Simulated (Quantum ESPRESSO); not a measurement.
**AlCrO4 with and without spin polarisation**

Does AlCrO4 keep a moment from a parallel start?

Main program and level: Quantum ESPRESSO 7.5; PBE; plane waves with GBRV 1.5 PBE potentials, no spin-orbit coupling.

## Step 1: Starting point

Symmetry: Cmmm, No. 65, orthorhombic system. The conventional cell has a = 6.241 Å, b = 6.391 Å, c = 2.903 Å, α = 90.00°, β = 90.00°, γ = 90.00°. Nearest to Al lie 6 O at 1.90 to 1.93 Å. Nearest to Cr lie 6 O at 1.89 to 1.92 Å. O has 2 Cr at 1.92 Å and 1 Al at 1.93 Å nearest. O has 1 Cr at 1.89 Å and 2 Al at 1.90 Å nearest. Farther neighbours and most contacts between anions are not listed.

The cell comes from Materials Project 2023-11-01, a database of computed structures, and need not be the stable phase.

## Step 2: Run 1 (ferro +)

The signs are those of the starting moments on the seeded atoms, the atoms that are given a moment.

File pw.in:

```
&CONTROL
  calculation = 'scf'
  prefix = 'pwscf'
  outdir = './tmp'
  pseudo_dir = './pseudo'
  disk_io = 'nowf'
/
&SYSTEM
  ibrav = 0
  celldm(1) = 8
  nat = 6
  ntyp = 3
  ecutwfc = 40
  ecutrho = 280
  nbnd = 32
  occupations = 'smearing'
  smearing = 'fd'
  degauss = 0.00367493
  nspin = 2
  starting_magnetization(1) = 0
  starting_magnetization(2) = 0.2143
  starting_magnetization(3) = 0
/
&ELECTRONS
  conv_thr = 1.2d-08
  electron_maxstep = 150
  mixing_beta = 0.3
/
ATOMIC_SPECIES
Al     26.9815 al_pbe_v1.uspp.F.UPF
Cr     51.9961 cr_pbe_v1.5.uspp.F.UPF
O      15.9990 o_pbe_v1.2.uspp.F.UPF
CELL_PARAMETERS alat
   0.7371691693494   -0.7548862966308    0.0000000000000
   0.7371691693494    0.7548862966308    0.0000000000000
   0.0000000000000    0.0000000000000    0.6858357040370
ATOMIC_POSITIONS crystal
Al      0.0000000000    0.0000000000    0.0000000000
Cr      0.5000000000    0.5000000000    0.5000000000
O       0.3024560000    0.6975440000    0.0000000000
O       0.8026320000    0.8026320000    0.5000000000
O       0.6975440000    0.3024560000    0.0000000000
O       0.1973680000    0.1973680000    0.5000000000
K_POINTS automatic
8 8 8 0 0 0
```

The run is started by

```sh
OMP_NUM_THREADS=1 mpirun -n 2 pw.x -nk 2 -in pw.in > pw.out
```

Log:

```text
Program PWSCF v.7.5 starts

     Message from routine setup:
     using ibrav=0 with symmetry is DISCOURAGED, use correct ibrav instead

     K-points division:     npool     =       2
     Subspace diagonalization in iterative solution of the eigenvalue problem:

     G-vector sticks info
     --------------------
     sticks:   dense  smooth     PW     G-vecs:    dense   smooth      PW
     Sum        1595     899    289                30927    13341    2401

     Using Slab Decomposition

     bravais-lattice index     =            0
     lattice parameter (alat)  =       8.0000  a.u.
     unit-cell volume          =     390.8128 (a.u.)^3
     number of atoms/cell      =            6
     number of atomic types    =            3
     number of electrons       =        41.00
     number of Kohn-Sham states=           32
     kinetic-energy cutoff     =      40.0000  Ry
     charge density cutoff     =     280.0000  Ry
     scf convergence threshold =      1.2E-08
     mixing beta               =       0.3000
     number of iterations used =            8  plain     mixing
     Exchange-correlation= SLA  PW   PBE  PBE
                           (   1   4   3   4   0   0   0)

     celldm(1)=   8.000000  celldm(2)=   0.000000  celldm(3)=   0.000000
     celldm(4)=   0.000000  celldm(5)=   0.000000  celldm(6)=   0.000000

     crystal axes: (cart. coord. in units of alat)
               a(1) = (   0.737169  -0.754886   0.000000 )
               a(2) = (   0.737169   0.754886   0.000000 )
               a(3) = (   0.000000   0.000000   0.685836 )

     reciprocal axes: (cart. coord. in units 2 pi/alat)
               b(1) = (  0.678270 -0.662351  0.000000 )
               b(2) = (  0.678270  0.662351 -0.000000 )
               b(3) = ( -0.000000  0.000000  1.458075 )

     PseudoPot. # 1 for Al read from file:
     al_pbe_v1.uspp.F.UPF
     Pseudo is Ultrasoft + core correction, Zval =  3.0
     Generated by new atomic code, or converted to UPF format
     Using radial grid of  893 points,  3 beta functions with:
                l(1) =   0
                l(2) =   1
                l(3) =   2
     Q(r) pseudized with  8 coefficients,  rinner =    0.900   0.900   0.900
                                                       0.900   0.900

     PseudoPot. # 2 for Cr read from file:
     cr_pbe_v1.5.uspp.F.UPF
     Pseudo is Ultrasoft + core correction, Zval = 14.0
     Generated by new atomic code, or converted to UPF format
     Using radial grid of  857 points,  6 beta functions with:
                l(1) =   0
                l(2) =   0
                l(3) =   1
                l(4) =   1
                l(5) =   2
                l(6) =   2
     Q(r) pseudized with  8 coefficients,  rinner =    0.950   0.950   0.950
                                                       0.950   0.950

     PseudoPot. # 3 for O  read from file:
     o_pbe_v1.2.uspp.F.UPF
     Pseudo is Ultrasoft + core correction, Zval =  6.0
     Generated by new atomic code, or converted to UPF format
     Using radial grid of  737 points,  5 beta functions with:
                l(1) =   0
                l(2) =   0
                l(3) =   1
                l(4) =   1
                l(5) =   2
     Q(r) pseudized with  8 coefficients,  rinner =    0.900   0.900   0.900
                                                       0.900   0.900

     atomic species   valence    mass     pseudopotential
     Al                3.00    26.98150     Al( 1.00)
     Cr               14.00    51.99610     Cr( 1.00)
     O                 6.00    15.99900     O ( 1.00)

     Starting magnetic structure
     atomic species   magnetization
     Al              0.000
     Cr              0.214
     O               0.000

      8 Sym. Ops., with inversion, found

   Cartesian axes

     site n.     atom                  positions (alat units)
         1        Al     tau(   1) = (   0.0000000   0.0000000   0.0000000  )
         2        Cr     tau(   2) = (   0.7371692   0.0000000   0.3429179  )
         3        O      tau(   3) = (   0.7371692   0.2982465   0.0000000  )
         4        O      tau(   4) = (   1.1833511  -0.0000000   0.3429179  )
         5        O      tau(   5) = (   0.7371692  -0.2982465   0.0000000  )
         6        O      tau(   6) = (   0.2909872  -0.0000000   0.3429179  )

     number of k points=   105  Fermi-Dirac smearing, width (Ry)=  0.0037

     Number of k-points >= 100: set verbosity='high' to print them.

     Dense  grid:    30927 G-vectors     FFT dimensions: (  45,  45,  30)

     Smooth grid:    13341 G-vectors     FFT dimensions: (  36,  36,  24)

     Check: negative core charge=   -0.000004
     Generating pointlists ...
     new r_m :   0.1855 (alat units)  1.4841 (a.u.) for type    1
     new r_m :   0.1841 (alat units)  1.4724 (a.u.) for type    2
     new r_m :   0.1841 (alat units)  1.4724 (a.u.) for type    3

     Initial potential from superposition of free atoms

     starting charge      39.9975, renormalised to      41.0000
     Starting wfcs are   30 randomized atomic wfcs +    2 random wfcs

     Self-consistent Calculation

     iteration #  1     ecut=    40.00 Ry     beta= 0.30
     Davidson diagonalization with overlap
     ethr =  1.00E-02,  avg # of iterations =  5.7

     negative rho (up, down):  0.000E+00 9.083E-04

     total energy              =    -310.92059669 Ry
     estimated scf accuracy    <       2.81495626 Ry

     total magnetization       =     1.00 Bohr mag/cell
     absolute magnetization    =     1.33 Bohr mag/cell

     iteration #  2     ecut=    40.00 Ry     beta= 0.30
     Davidson diagonalization with overlap
     ethr =  6.87E-03,  avg # of iterations =  2.0

     negative rho (up, down):  0.000E+00 5.146E-05

     total energy              =    -310.28678551 Ry
     estimated scf accuracy    <      15.26620496 Ry

     total magnetization       =     0.69 Bohr mag/cell
     absolute magnetization    =     0.94 Bohr mag/cell

     iteration #  3     ecut=    40.00 Ry     beta= 0.30
     Davidson diagonalization with overlap
     ethr =  6.87E-03,  avg # of iterations =  1.8

     negative rho (up, down):  0.000E+00 8.398E-04

     total energy              =    -311.71179476 Ry
     estimated scf accuracy    <       0.79385214 Ry

     total magnetization       =     1.00 Bohr mag/cell
     absolute magnetization    =     1.52 Bohr mag/cell

     [... further iterations left out ...]

     iteration # 12     ecut=    40.00 Ry     beta= 0.30
     Davidson diagonalization with overlap
     ethr =  8.34E-09,  avg # of iterations =  1.5

     negative rho (up, down):  0.000E+00 2.646E-03

     total energy              =    -311.76008873 Ry
     estimated scf accuracy    <       0.00000038 Ry

     total magnetization       =     1.00 Bohr mag/cell
     absolute magnetization    =     1.86 Bohr mag/cell

     iteration # 13     ecut=    40.00 Ry     beta= 0.30
     Davidson diagonalization with overlap
     ethr =  9.22E-10,  avg # of iterations =  1.8

     negative rho (up, down):  0.000E+00 2.643E-03

     total energy              =    -311.76008909 Ry
     estimated scf accuracy    <       0.00000021 Ry

     total magnetization       =     1.00 Bohr mag/cell
     absolute magnetization    =     1.86 Bohr mag/cell

     iteration # 14     ecut=    40.00 Ry     beta= 0.30
     Davidson diagonalization with overlap
     ethr =  5.16E-10,  avg # of iterations =  2.0

     negative rho (up, down):  0.000E+00 2.641E-03

     total energy              =    -311.76008935 Ry
     estimated scf accuracy    <       0.00000005 Ry

     total magnetization       =     1.00 Bohr mag/cell
     absolute magnetization    =     1.85 Bohr mag/cell

     iteration # 15     ecut=    40.00 Ry     beta= 0.30
     Davidson diagonalization with overlap
     ethr =  1.19E-10,  avg # of iterations =  2.0

     negative rho (up, down):  0.000E+00 2.640E-03

     Magnetic moment per site  (integrated on atomic sphere of radius R)
     atom   1 (R=0.186)  charge=  0.4233  magn=  0.0055
     atom   2 (R=0.184)  charge= 10.4829  magn=  1.1546
     atom   3 (R=0.184)  charge=  5.2132  magn= -0.0831
     atom   4 (R=0.184)  charge=  5.2590  magn= -0.1003
     atom   5 (R=0.184)  charge=  5.2132  magn= -0.0831
     atom   6 (R=0.184)  charge=  5.2590  magn= -0.1003

     End of self-consistent calculation

     Number of k-points >= 100: set verbosity='high' to print the bands.

     the Fermi energy is     7.9123 ev

!    total energy              =    -311.76008952 Ry
     estimated scf accuracy    <          8.1E-09 Ry
     smearing contrib. (-TS)   =      -0.00129639 Ry
     internal energy E=F+TS    =    -311.75879313 Ry

     The total energy is F=E-TS. E is the sum of the following terms:
     one-electron contribution =    -147.87138458 Ry
     hartree contribution      =      95.56788473 Ry
     xc contribution           =     -55.84336235 Ry
     ewald contribution        =    -203.61193093 Ry

     total magnetization       =     1.00 Bohr mag/cell
     absolute magnetization    =     1.85 Bohr mag/cell

     convergence has been achieved in  15 iterations

=------------------------------------------------------------------------------=
   JOB DONE.
=------------------------------------------------------------------------------=
```

The job ended after 81 s (2 MPI ranks of Intel Xeon Platinum 8488C (Sapphire Rapids), shared host; peak memory 0.45 GiB; 2.7 min of CPU time).

Spin moment in the atom's sphere by atom:

| atom | spin moment in the atom's sphere (μB) |
| --- | --- |
| Al1 | 0.01 |
| Cr2 | 1.15 |
| O3 | -0.08 |
| O4 | -0.10 |
| O5 | -0.08 |
| O6 | -0.10 |

Read from the output:

```
smearing term TS       : 0.01764 eV
magnetization          : 1.003 μB
absolute magnetization : 1.852 μB
final state            : ferromagnetic
```

Spin density in the ac plane of the conventional cell at fractional y = 0.000, with atoms of Al and Cr and O within 0.2 Å of it.

Ten even steps from '0' (-0.1 e/Å³) to '9' (2.2 e/Å³), each cell a mean:
```
00000000000000000
00000001110000000
00000002741000000
00000002841000000
00000002951000000
00000001421000000
00000000100000000
00000000000000000
```
Columns run along a (6.2 Å), rows up along c (2.9 Å), edges of the conventional cell, whose origin can differ from the input's. Atoms in or near the plane, at fractional coordinates: Al at (0.00, 0.00), Cr at (0.50, 0.50), O at (0.80, 0.50), O at (0.20, 0.50).

Valence density in the ac plane of the conventional cell at fractional y = 0.000, with atoms of Al and Cr and O within 0.2 Å of it. It is the smooth field of the valence electrons, not physical close to the nuclei.

Values in e/Å³, 5 rows by 16 columns, each cell a mean:
```
 0  0  0  0  0  0  0  0  0  0  0  0  0  0  0  0
 0  1  2  3  2  1  1  6  7  2  1  1  3  3  1  0
 0  1  5  6  4  1  3 12 10  6  1  2  6  6  2  0
 0  1  1  2  1  0  1  3  4  1  0  1  2  2  1  0
 0  0  0  0  0  0  0  0  0  0  0  0  0  0  0  0
```
Columns run along a (6.2 Å), rows up along c (2.9 Å), edges of the conventional cell, whose origin can differ from the input's. Atoms in or near the plane, at fractional coordinates: Al at (0.00, 0.00), Cr at (0.50, 0.50), O at (0.80, 0.50), O at (0.20, 0.50).

## Step 3: Run 2, typed as no spin polarisation

pw.in, as its differences from that of step 2:

```diff
@@ -14,3 +14,3 @@
   ecutrho = 280
-  nbnd = 32
+  nbnd = 30
   occupations = 'smearing'
@@ -18,6 +18,2 @@
   degauss = 0.00367493
-  nspin = 2
-  starting_magnetization(1) = 0
-  starting_magnetization(2) = 0.2143
-  starting_magnetization(3) = 0
 /
```

Log:

```text
[banner, memory and clock lines left out]
Program PWSCF v.7.5 starts

     Message from routine setup:
     using ibrav=0 with symmetry is DISCOURAGED, use correct ibrav instead

     bravais-lattice index     =            0
     lattice parameter (alat)  =       8.0000  a.u.
     unit-cell volume          =     390.8128 (a.u.)^3
     number of atoms/cell      =            6
     number of atomic types    =            3
     number of electrons       =        41.00
     number of Kohn-Sham states=           30
     kinetic-energy cutoff     =      40.0000  Ry
     charge density cutoff     =     280.0000  Ry
     scf convergence threshold =      1.2E-08
     mixing beta               =       0.3000
     number of iterations used =            8  plain     mixing
     Exchange-correlation= SLA  PW   PBE  PBE
                           (   1   4   3   4   0   0   0)

     celldm(1)=   8.000000  celldm(2)=   0.000000  celldm(3)=   0.000000
     celldm(4)=   0.000000  celldm(5)=   0.000000  celldm(6)=   0.000000

     crystal axes: (cart. coord. in units of alat)
               a(1) = (   0.737169  -0.754886   0.000000 )
               a(2) = (   0.737169   0.754886   0.000000 )
               a(3) = (   0.000000   0.000000   0.685836 )

     reciprocal axes: (cart. coord. in units 2 pi/alat)
               b(1) = (  0.678270 -0.662351  0.000000 )
               b(2) = (  0.678270  0.662351 -0.000000 )
               b(3) = ( -0.000000  0.000000  1.458075 )

     PseudoPot. # 1 for Al read from file:
     al_pbe_v1.uspp.F.UPF
     Pseudo is Ultrasoft + core correction, Zval =  3.0

     PseudoPot. # 2 for Cr read from file:
     cr_pbe_v1.5.uspp.F.UPF
     Pseudo is Ultrasoft + core correction, Zval = 14.0

     PseudoPot. # 3 for O  read from file:
     o_pbe_v1.2.uspp.F.UPF
     Pseudo is Ultrasoft + core correction, Zval =  6.0

     atomic species   valence    mass     pseudopotential
     Al                3.00    26.98150     Al( 1.00)
     Cr               14.00    51.99610     Cr( 1.00)
     O                 6.00    15.99900     O ( 1.00)

      8 Sym. Ops., with inversion, found

   Cartesian axes

     site n.     atom                  positions (alat units)
         1        Al     tau(   1) = (   0.0000000   0.0000000   0.0000000  )
         2        Cr     tau(   2) = (   0.7371692   0.0000000   0.3429179  )
         3        O      tau(   3) = (   0.7371692   0.2982465   0.0000000  )
         4        O      tau(   4) = (   1.1833511  -0.0000000   0.3429179  )
         5        O      tau(   5) = (   0.7371692  -0.2982465   0.0000000  )
         6        O      tau(   6) = (   0.2909872  -0.0000000   0.3429179  )

     number of k points=   105  Fermi-Dirac smearing, width (Ry)=  0.0037

     Number of k-points >= 100: set verbosity='high' to print them.

     Dense  grid:    30927 G-vectors     FFT dimensions: (  45,  45,  30)

     Smooth grid:    13341 G-vectors     FFT dimensions: (  36,  36,  24)

     Check: negative core charge=   -0.000004

     Initial potential from superposition of free atoms

     starting charge      39.9975, renormalised to      41.0000
     Starting wfcs are   30 randomized atomic wfcs

     Self-consistent Calculation

     iteration #  1     ecut=    40.00 Ry     beta= 0.30
     Davidson diagonalization with overlap
     ethr =  1.00E-02,  avg # of iterations =  6.0

     negative rho (up, down):  3.631E-04 0.000E+00

     total energy              =    -310.88708545 Ry
     estimated scf accuracy    <       2.85121688 Ry

     iteration #  2     ecut=    40.00 Ry     beta= 0.30
     Davidson diagonalization with overlap
     ethr =  6.95E-03,  avg # of iterations =  2.0

     total energy              =    -310.26516499 Ry
     estimated scf accuracy    <      16.60288614 Ry

     [... further iterations left out ...]

     iteration # 12     ecut=    40.00 Ry     beta= 0.30
     Davidson diagonalization with overlap
     ethr =  4.13E-09,  avg # of iterations =  1.0

     total energy              =    -311.73616430 Ry
     estimated scf accuracy    <       0.00000006 Ry

     iteration # 13     ecut=    40.00 Ry     beta= 0.30
     Davidson diagonalization with overlap
     ethr =  1.51E-10,  avg # of iterations =  1.5

     End of self-consistent calculation

     Number of k-points >= 100: set verbosity='high' to print the bands.

     the Fermi energy is     8.3035 ev

!    total energy              =    -311.73616433 Ry
     estimated scf accuracy    <          4.6E-09 Ry
     smearing contrib. (-TS)   =      -0.00401878 Ry
     internal energy E=F+TS    =    -311.73214555 Ry

     The total energy is F=E-TS. E is the sum of the following terms:
     one-electron contribution =    -147.76205461 Ry
     hartree contribution      =      95.40358671 Ry
     xc contribution           =     -55.76174672 Ry
     ewald contribution        =    -203.61193093 Ry

     convergence has been achieved in  13 iterations
```

The job ended after 36 s (2 MPI ranks; peak memory 0.27 GiB; 72 s of CPU time).

Read from the output:

| Property | Result |
| --- | --- |
| smearing term TS | 0.05468 eV |
| final state | non-magnetic (no spin polarisation) |

## Step 4: What a mistake does

One input was spoiled on purpose, to see how the program answers.

File pw.in:

```
&CONTROL
  calculation = 'scf'
  prefix = 'pwscf'
  outdir = './tmp'
  pseudo_dir = './pseudo'
  disk_io = 'nowf'
/
&SYSTEM
  ibrav = 0
  nat = 6
  ntyp = 3
  ecutwfc = 40
  ecutrho = 280
  nbnd = 32
  occupations = 'smearing'
  smearing = 'fd'
  degauss = 0.00367493
  nspin = 2
  starting_magnetization(1) = 0
  starting_magnetization(2) = 0.2143
  starting_magnetization(3) = 0
/
&ELECTRONS
  conv_thr = 1.2d-08
  electron_maxstep = 75
  mixing_beta = 0.3
/
ATOMIC_SPECIES
Al     26.9815 al_pbe_v1.uspp.F.UPF
Cr     51.9961 cr_pbe_v1.5.uspp.F.UPF
O      15.9990 o_pbe_v1.2.uspp.F.UPF
CELL_PARAMETERS angstrom
   3.1207450000   -3.1957490000    0.0000000000
   3.1207450000    3.1957490000    0.0000000000
   0.0000000000    0.0000000000    2.9034290000
ATOMIC_POSITIONS crystal
Al      0.0000000000    0.0000000000    0.0000000000
Cr      0.5000000000    0.5000000000    0.5000000000
O       0.3024560000    0.6975440000    0.0000000000
O       0.8026320000    0.8026320000    0.5000000000
O       0.6975440000    0.3024560000    0.0000000000
O       0.1973680000    0.1973680000    0.5000000000
K_POINTS automatic
0 8 8 0 0 0
```

Log:

```text
     [... lines left out ...]
Program PWSCF v.7.5 starts
     Error in routine card_kpoints (1):
     invalid values for nk1, nk2, nk3
 %%%%%%%%%%%%%%%%%%%%%%%%%%%%%%%%%%%%%%%%%%%%%%%%%%%%%%%%%%%%%%%%%%%%%%%%%%%%%%
     stopping ...
```

Elapsed: 0.61 s, on 2 MPI ranks; peak memory 0.06 GiB.

The run ended with an error.

The program's message: “card_kpoints (1): invalid values for nk1, nk2, nk3”

The fault put into the input: a mesh with a zero.

## Step 5: Ranking

An order is kept where moments of 0.15 μB or more survive with the typed signs; meshes match where a doubled cell samples the same k points as the first cell.

Orders:

| start | final state | typed order kept | energy over the lowest (meV a seeded atom) | largest site moment (μB) | net moment (μB a cell of the first run) | mesh matched | CPU time (s) |
| --- | --- | --- | --- | --- | --- | --- | --- |
| ferro + | ferromagnetic | yes | 0 | 1.155 | 1.003 | yes | 162 |
| no spin polarisation | non-magnetic | - | 325.5 | 0 | 0 | yes | 71.57 |

(Part 1 of 2 ends here.)

[Logs and program files are shortened in this print: banners, set-up blocks, solver, clock and traceback lines can be left out without a mark of their own.]

[Logs are printed without paths, hosts, clocks, repeated set-up lines and the standing remarks that a program may print on its own settings, such as how far it seeks lower states.]

[Hosts, paths, dates, database ids (printed as entryN), source tags and the programs' standing remarks are cut or masked in the printed files.]

[Where a cell is said to come from a database of computed structures, the database is the Materials Project.]
